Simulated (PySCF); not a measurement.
Gas-phase reaction: 2 SiHCl + 2 SiH3 + Cl2 ⇌ 4 SiH2Cl

Energies from PySCF (xtb for GFN2), thermal terms from the rigid-rotor harmonic-oscillator model, ideal gas at 1 bar. † marks an energy on the PBE0/def2-TZVP geometry and frequencies; other levels use their own. MP2 freezes the core. Open shells (unrestricted): SiH3 (multiplicity 2), SiH2Cl (multiplicity 2); the rest are closed-shell singlets. GFN2 has no spin-polarisation term. SiHCl, SiH2Cl: computed as isolated molecules; such fragments, hydroxides, amides, oligomers or adducts are transient or little studied in the gas. MP2 isn't extrapolated to the basis-set limit.

```tsv
level	ΔH°(298 K), kJ
GFN2-xTB	[?]
M06-2X/def2-TZVP†	-413
MP2/def2-SVP†	-435
PBE/def2-SVP	[?]
ωB97X-V/def2-TZVP†	-419
```

**Question.** What belongs in the gaps?

**Answer.** 
- GFN2-xTB, ΔH°(298 K), kJ: -303
- PBE/def2-SVP, ΔH°(298 K), kJ: -402
